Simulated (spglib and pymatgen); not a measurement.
**In structure problem**

In is modelled in the cubic space group Im-3m (No. 229), the bcc (W type) structure, Pearson symbol cI2. Conventional cell: a = b = c = 3.765 Å, α = β = γ = 90.00°. In on 2a is coordinated by 8 In at 3.261 Å and 6 In at 3.765 Å. (Neighbours: up to the widest gap in distance over summed covalent radii, below 1.35, at either atom.)

Q: Which lines does a powder of this crystal give with Cu Kα radiation (λ = 1.54184 Å)?

A: Simulated powder pattern, Cu Kα, λ = 1.54184 Å (kinematic, ideal powder, no thermal factors, no anomalous dispersion; the 30 strongest lines at most, above 1 %, up to 2θ = 90°):

```
2θ (°)  d (Å)  I/Imax (%)    hkl
------  -----  ----------  -----
33.66   2.662         100  (110)
48.35   1.883          18  (200)
60.21   1.537          36  (211)
70.78   1.331          11  (220)
80.71   1.191          15  (310)
```

Coordinates from mp-1184478 of the Materials Project (computed, not measured). (spglib and pymatgen; tolerance 0.01 Å.)
